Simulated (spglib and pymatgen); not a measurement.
Space group P4/nmm, origin choice 1 (No. 129); a = b = 4.3981 Å, c = 10.2017 Å, α = β = γ = 90.00°

| atom | site | symmetry | x | y | z |
|---|---|---|---|---|---|
| Nd | 2c | 4mm | 0.5000 | 0.0000 | 0.2400 |
| Ni | 2c | 4mm | 0.0000 | 0.5000 | 0.3714 |
| Ni | 2a | -4m2 | 0.0000 | 0.0000 | 0.0000 |
| Sn | 2c | 4mm | 0.0000 | 0.5000 | 0.1256 |
| Sn | 2b | -4m2 | 0.5000 | 0.5000 | 0.5000 |

All Sn atoms are moved by 0.15 Å along [001], the rest is kept.

Problem. Give the symmetry of the changed crystal and its independent sites.

Solution. Tetragonal, point group 4mm (order 8, from 16), Pearson symbol tP10. (No energy is implied.) Sites in one of the equivalent settings:

Space group P4mm (No. 99); a = 4.3981 Å, b = 4.3981 Å, c = 10.2017 Å, α = 90.00°, β = 90.00°, γ = 90.00°

| atom | site | symmetry | x | y | z |
|---|---|---|---|---|---|
| Nd | 1a | 4mm | 0.0000 | 0.0000 | 0.7600 |
| Nd | 1b | 4mm | 0.5000 | 0.5000 | 0.2400 |
| Ni | 1a | 4mm | 0.0000 | 0.0000 | 0.3714 |
| Ni | 1b | 4mm | 0.5000 | 0.5000 | 0.6286 |
| Ni | 2c | 2mm. | 0.0000 | 0.5000 | 0.0000 |
| Sn | 1b | 4mm | 0.5000 | 0.5000 | 0.8891 |
| Sn | 1a | 4mm | 0.0000 | 0.0000 | 0.1403 |
| Sn | 2c | 2mm. | 0.0000 | 0.5000 | 0.5147 |

Coordinates from mp-20000 of the Materials Project (computed, not measured). By spglib and pymatgen, symprec 0.01 Å.
